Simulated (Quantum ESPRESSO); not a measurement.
Field gradients of KNbSO$_{2}$ from a PBE PAW density (pw.x of a modified build of Quantum ESPRESSO, JTH datasets) with the all-electron reconstruction of Petrilli and co-workers, 22.5 Ha, k-mesh 6×6×6 through Γ:

```
KNbO2S
1.0
    4.92595     0.00000     0.00000
    0.00000     4.04781     0.00000
    0.00000     0.00000     4.04781
K Nb S O
1 1 1 2
Cartesian
  0.00000   0.00000   0.00000
  2.46297   2.02391   2.02391
  0.00000   2.02391   2.02391
  2.46297   0.00000   2.02391
  2.46297   2.02391   0.00000
```
The cell was made here from a computed Materials Project entry: one of 3 O replaced by S, cell and atoms relaxed (PBE without dispersion, pw.x of Quantum ESPRESSO, symmetry kept). The parent is KNbO3 in Pm-3m. The swapped cell is a model, not a known phase. Stability against distortions was not tested. The run has no spin polarisation.

Vzz is the sum of three terms, each taken along its main axis: the smooth valence density, the ions (nucleus and frozen core) with the augmentation charges of all other spheres, and the all-electron minus smooth density in the atom's own sphere. The split hangs on the datasets.  Cores are frozen. Against all-electron runs on small test molecules, this scheme's |Vzz| missed by +10 % on K, −3 % on S, −2 to +6 % on O. Nb had no test against all-electron runs.

| site | smooth valence density | ions and other spheres | own sphere | Vzz (a.u.) |
|---|---|---|---|---|
| K (atom 1) | 0.024 | -0.008 | … | … |
| Nb (atom 2) | 0.177 | -0.162 | … | … |
| S (atom 3) | -0.319 | 0.342 | … | … |
| O (atoms 4, 5) | 0.300 | -0.378 | … | … |

Q: Fill in the missing entries.

A: 
- K (atom 1), own sphere: 0.294
- K (atom 1), Vzz (a.u.): 0.310
- Nb (atom 2), own sphere: 1.516
- Nb (atom 2), Vzz (a.u.): 1.530
- S (atom 3), own sphere: 0.675
- S (atom 3), Vzz (a.u.): 0.698
- O (atoms 4, 5), own sphere: -0.224
- O (atoms 4, 5), Vzz (a.u.): -0.302
